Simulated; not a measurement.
## SiC (zinc blende, 3C), [100] wires, ended by H, dimers on {100} faces where they fit: depth of the top filled level under vacuum against diameter

The numbers are results of PBE (plane waves to 420 eV, PAW), not measurements.

Model cells with vacuum, atoms relaxed in the symmetry of the start, period held at the bulk value; no spin polarisation, no spin-orbit coupling. d is the diameter of a cylinder or sphere that holds the atoms under the ending at bulk density. The facets, and so the share of each kind of surface atom, change from size to size. All 6 runs at hand. Cells whose bonds changed on relaxing and cells without a resolved gap or vacuum level, or with an edge level over 85 % on the outer atoms, are not counted.

| cell | d (Å) | depth of the top filled level under vacuum (eV) | fit | residual |
|---|---|---|---|---|
| Si13C12H20 | 8.74 | 5.93 | 5.90 | 0.03 |
| Si21C24H20 | 11.72 | 5.16 | 5.28 | -0.12 |
| Si37C40H28 | 15.33 | 5.17 | 4.95 | 0.22 |
| Si45C52H28 | 17.21 | 4.71 | 4.86 | -0.15 |
| Si69C76H36 | 21.04 | 4.75 | 4.74 | 0.01 |

Least squares on these 5 rows with a + b/d^2 gives a = 4.493, b = 107.6; the standard error (residuals over rows less coefficients) is 0.167 eV. It is the least of the forms tried; the others: a + b/d, 0.183 eV; a + b/d^1.5, 0.173 eV. The chosen form's error is 34 % of the rows' own spread, so it follows them only loosely.

Problem. One run of the series is withheld: Si29C32H36, d (Å) 13.65. What does the fit predict for it, and what does the run give?

Solution. The fit gives 5.07 eV; the run gives 5.36 eV. The fit is low by 0.29 eV, within twice its standard error.
